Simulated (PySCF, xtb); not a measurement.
B(AsH2)(OH)(OMe) (CH₆AsBO₂), SMILES COB(O)[AsH2]. One conformer was computed; it need not be the lowest.

Harmonic wavenumbers (cm⁻¹) from GFN2-xTB in xtb 6.7.1 at its own minimum, in rising order: 30, 49, 154, 158, 249, 290, 409, 499, 610, 680, 693, 898, 1005, 1013, 1128, 1136, 1144, 1283, 1403, 1467, 1472, 1828, 1949, 2967, 2982, 2992, 3637.

Question: What does r2SCAN-D4/def2-SVP run with PySCF 2.14.0 give at its own minimum? (Estimate from the structure and the level; the computed values follow.)

Answer: 68, 96, 137, 171, 262, 297, 445, 541, 651, 675, 690, 943, 993, 1059, 1167, 1189, 1247, 1401, 1469, 1470, 1508, 2191, 2231, 3027, 3120, 3153, 3883. Paired by order, the mean absolute difference is 75 cm⁻¹ and the zero-point energies are 45.9 and 48.7 kcal/mol.
